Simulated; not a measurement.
Convergence study of shifted k-point meshes for N2 (R3, 8 atoms in the cell)

```
N2
1.0
    5.78602     0.00000     0.00000
    0.00000     5.78602     0.00000
    0.00000     0.00000     5.78602
N
8
Cartesian
  0.39859   0.39859   0.39859
  2.52329   5.41630   3.26274
  3.26274   2.52329   5.41630
  5.41630   3.26274   2.52329
  5.52068   5.52068   5.52068
  3.15836   0.26535   2.62766
  2.62766   3.15836   0.26535
  0.26535   2.62766   3.15836
```

Method: PBEsol, default PAW files made with PBE (plane waves).

Base settings: basis.ecutwfc = 420 eV; kpoints.mp_grid.grid = 5 5 5; hamiltonian.xc = pbesol; hamiltonian.pseudopotentials = {kind: paw} (the program's default PAW files); scf.occupations.method = fixed.

In this ladder: kpoints.mp_grid.shift = 0.5 0.5 0.5.

Shifted meshes do not hold Γ, so a gap read on them misses any band edge there.

Only quantities that move along the ladder and can be compared are tabulated.

The count of work is k-points × plane waves × bands × iterations; it is no time. Core times come from one kind of shared machine, to one figure; runs under 30 s give none.

The starting cell comes from a database of computed structures (which also holds hypothetical and non-ambient phases and stackings), without a prior relaxation at this level. Its lattice was rescaled by up to half a per cent. One atom was moved a little off its site on purpose. In the base run, forces exceed 1 eV/Å. The program's pressure includes its estimate of the finite-basis (Pulay) stress.

| kpoints.mp_grid.grid | free energy less the last step's (meV/atom) | pressure (GPa) | largest difference of a force vector from the last step's (eV/Å) | gap on the mesh (eV) | count of work / last | core time / last (rough) |
|---|---|---|---|---|---|---|
| 1 1 1 | -7.02 | -1.90 | 0.029 | 7.675 | 0.0027 | – |
| 2 2 2 | -0.09 | -1.74 | 0.000 | 7.439 | 0.0054 | – |
| 3 3 3 | 0.06 | -1.76 | 0.000 | 7.312 | 0.016 | – |
| 4 4 4 | -0.03 | -1.75 | 0.000 | 7.260 | 0.032 | – |
| 5 5 5 | -0.04 | -1.75 | 0.000 | 7.231 | 0.062 | – |
| 6 6 6 | 0.00 | -1.75 | 0.000 | 7.214 | 0.10 | – |
| 7 7 7 | 0.01 | -1.75 | 0.000 | 7.204 | 0.16 | – |
| 8 8 8 | -0.02 | -1.75 | 0.000 | 7.198 | 0.24 | 0.2 |
| 9 9 9 | 0.02 | -1.75 | 0.000 | 7.193 | 0.34 | 0.3 |
| 10 10 10 | 0.00 | -1.75 | 0.000 | 7.191 | 0.46 | 0.4 |
| 11 11 11 | 0.00 | -1.75 | 0.000 | 7.188 | 0.61 | 0.6 |
| 13 13 13 | 0.00 | -1.75 | 0.000 | 7.186 | 1.0 | 1 |

Coarsest kpoints.mp_grid.grid that holds the pressure within 0.05 GPa of the last step, with all finer ones: 2 2 2, at 0.0054 of the last step's count of work; the step before is off by 0.14 GPa.

Coarsest kpoints.mp_grid.grid that holds the free energy within 5 meV/atom of the last step, with all finer ones: 2 2 2, at 0.0054 of the last step's count of work; the step before is off by 7.0 meV/atom.

Keys are those of the program.
